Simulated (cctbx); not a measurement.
## Mn2NiS4 across an absorption edge

Space group R3m (no. 160), a = 7.3870 Å, b = 7.3870 Å, c = 18.1470 Å, α = 90.00°, β = 90.00°, γ = 120.00°.

| atom | mult. | x | y | z | Ueq (Å²) |
| --- | --- | --- | --- | --- | --- |
| Ni1 | 3 | 1/3 | 2/3 | 0.2943 | 0.0097 |
| Ni2 | 3 | 0 | 0 | 0.0099 | 0.0117 |
| Mn1 | 9 | 0.5005 | 0.4995 | 0.1269 | 0.0190 |
| Mn2 | 3 | 0 | 0 | 0.2462 | 0.0128 |
| S1 | 9 | 0.8198 | 0.1802 | 0.0485 | 0.0149 |
| S2 | 3 | 2/3 | 1/3 | 0.2043 | 0.0193 |
| S3 | 3 | 1/3 | 2/3 | 0.0461 | 0.0142 |
| S4 | 9 | 0.1856 | 0.3712 | 0.2041 | 0.0135 |

The model is made up (kin elements in a known structure type, no relaxation), so it says nothing on whether the phase exists.

Calculated with cctbx: free-atom f′ and f″ from the Sasaki tables, no fine structure; amplitudes in electrons.

| E (eV) | F 0 1 2 | F 0 2 1 | F 1 2 2 | F 2 0 2 |
| --- | --- | --- | --- | --- |
| 5939 | 28.3 | 171.0 | 24.3 | 53.7 |
| 6289 | 30.9 | 162.2 | 26.2 | 60.9 |
| 6419 | 33.5 | 154.4 | 28.2 | 67.6 |
| 6479 | 36.3 | 146.3 | 30.5 | 74.5 |
| 6509 | 39.0 | 138.9 | 32.8 | 80.9 |
| 6524 | 41.9 | 131.0 | 35.2 | 87.8 |
| 6531 | 44.6 | 123.9 | 37.5 | 94.0 |
| 6535 | 47.4 | 116.4 | 39.9 | 100.6 |
| 6543 | 48.1 | 109.7 | 37.6 | 106.5 |
| 6547 | 44.7 | 119.0 | 34.4 | 99.0 |
| 6554 | 41.7 | 127.1 | 31.6 | 92.4 |
| 6569 | 38.4 | 136.0 | 28.5 | 85.2 |
| 6599 | 35.1 | 144.7 | 25.5 | 78.2 |
| 6689 | 30.5 | 156.8 | 21.2 | 68.6 |
| 6939 | 25.2 | 169.3 | 16.5 | 58.6 |

**Question.** Which edge is crossed, and why do the reflections move as they do?

The K edge of Mn. The edge is at 6539 eV. f′ of Mn falls from -3.7 e at 6419 eV to -7.3 e at 4 eV below it, and f″ steps from 0.46 to 3.95 e across it. Over that approach |F| changes by +41 % (0 1 2), -25 % (0 2 1), +41 % (1 2 2) and +49 % (2 0 2): a reflection falls where Mn scatters in phase with the total and rises where it scatters against it; it hardly moves where the Mn term is small or cancels by symmetry or lies in quadrature to the total. The f″ term interferes with the normal scattering with opposite sign for the two Friedel mates. The largest Friedel difference in the scan is 61.3 % of the mean (1 2 2, at 6939 eV).

Cost of the run (cctbx, resonant scattering, Mn2NiS4): 0.51 s of wall time on 1 thread of Arm Neoverse N1, shared host.
